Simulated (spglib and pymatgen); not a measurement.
Cs2NdAgI6: a form to analyse

```cif
data_Ag4Cs8I24Nd4
_chemical_formula_sum 'Cs8 Nd4 Ag4 I24'
_space_group_name_H-M_alt 'Fm-3m'
_space_group_IT_number 225
_space_group_name_Hall '-F 4 2 3'
_cell_length_a 12.34232
_cell_length_b 12.34232
_cell_length_c 12.34232
_cell_angle_alpha 90.000
_cell_angle_beta 90.000
_cell_angle_gamma 90.000
loop_
_atom_site_label
_atom_site_type_symbol
_atom_site_symmetry_multiplicity
_atom_site_Wyckoff_symbol
_atom_site_fract_x
_atom_site_fract_y
_atom_site_fract_z
_atom_site_occupancy
Cs1 Cs 8 c 0.25000 0.25000 0.25000 1
Nd1 Nd 4 b 0.50000 0.50000 0.50000 1
Ag1 Ag 4 a 0.00000 0.00000 0.00000 1
I1 I 24 e 0.00000 0.00000 0.24762 1
```

Question: Treat the ions as point charges Cs +1, Nd +3, Ag +1, I -1: what are the Madelung potentials and the lattice sum per formula unit?

Answer: Ewald energy -61.43 eV per Cs2NdAgI6 (-5927 kJ/mol). Potentials: Cs (8c) -6.28 V, Nd (4b) -18.31 V, Ag (4a) -10.57 V, I (24e) 7.46 V (zero of potential: the cell average). This is the point-charge term alone, without repulsion, polarisation or covalency.

Coordinates from mp-1113269 of the Materials Project (computed, not measured). Analysis: spglib and pymatgen, 0.01 Å.
